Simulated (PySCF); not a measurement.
PySCF input for CH4Cl2FNSi, SMILES FC[Si](Cl)(N)Cl, PBE/pcSseg-1. Geometry optimised at B3LYP-D3(BJ)/def2-SVP. This is a generated structure with no PubChem entry under its InChIKey; it may be hypothetical. Other conformers were not sampled.

```python
import numpy as np
from pyscf import gto, scf, dft
from pyscf.prop.nmr import rks as nmr

mol = gto.M(
    atom='''
    N    -1.37237619   -1.16896993   -0.71898612
    Si   -0.18186912   -0.07973582   -0.17500873
    Cl    0.02913506    1.64827484   -1.32882382
    Cl   -0.72183308    0.49450311    1.73354700
    C     1.54046898   -0.84875003   -0.20380312
    F     1.57717221   -2.01156097    0.54640063
    H    -2.34121985   -1.06445006   -0.43575297
    H    -1.27797325   -1.66544710   -1.59931969
    H     1.83179413   -1.07389565   -1.24733384
    H     2.27870255   -0.12779232    0.19035046
    ''',
    basis='pcSseg-1',
    charge=0,
    spin=0,
    max_memory=1600,
    verbose=3,
)
mf = dft.RKS(mol, xc='pbe')
mf.grids.level = 3
mf.conv_tol = 1e-10
mf.max_cycle = 100
mf.kernel()
n = nmr.NMR(mf)
n.verbose = 2
n.max_cycle_cphf = 60
sigma = n.kernel()
print('atom   isotropic/ppm   span/ppm')
for i, s in enumerate(sigma):
    w = np.linalg.eigvalsh((s + s.T) / 2)
    print(f'{mol.atom_symbol(i):2s}{i + 1:3d} {w.mean():14.3f} {w[2] - w[0]:11.3f}')
```

Log of the run:

```
converged SCF energy = -1404.33761882302
atom   isotropic/ppm   span/ppm
N   1        217.579      65.703
Si  2        324.372      70.803
Cl  3        796.434     293.444
Cl  4        858.649     271.399
C   5         98.681     109.304
F   6        444.974      37.930
H   7         29.687      16.288
H   8         30.029      17.620
H   9         26.716       7.253
H  10         26.669       7.012
```

The calculation finished and met its thresholds.
